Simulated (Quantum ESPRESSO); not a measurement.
```
Cs2GaTlCl6
1.0
    0.00000     5.48267     5.48267
    5.48267     0.00000     5.48267
    5.48267     5.48267     0.00000
Cs Tl Ga Cl
2 1 1 6
Direct
  0.75000   0.75000   0.75000
  0.25000   0.25000   0.25000
  0.50000   0.50000   0.50000
  0.00000   0.00000   0.00000
  0.78048   0.21952   0.21952
  0.21952   0.78048   0.78048
  0.21952   0.78048   0.21952
  0.78048   0.21952   0.78048
  0.21952   0.21952   0.78048
  0.78048   0.78048   0.21952
```
The cell comes from the Materials Project (a computed structure). It is Cs2TlGaCl6 in Fm-3m; whether this form has been observed was not checked. Stability against distortions was not tested.

A lattice sum over point charges, one formal value an element (Cs +1, Tl +1, Ga +3, Cl -1), with no Sternheimer factor, costs far less than a self-consistent run. Taken along the main axis of each site's self-consistent tensor, it gives:

```tsv
site	V along that axis, point charges (a.u.)
Cl (atoms 5, 6, 7, 8, 9, 10)	0.054
```

Question: How do the values of PBE PAW (JTH datasets; density from pw.x of a modified build of Quantum ESPRESSO, gradients reconstructed from it by a script) compare?

Answer: 
```
site  Vzz, PAW (a.u.)  PAW over point charges
----  ---------------  ----------------------
Cl              1.499                      28
```
  Cores are frozen. Against all-electron runs on small test molecules, this scheme's |Vzz| missed by −3 to −9 % on Cl.
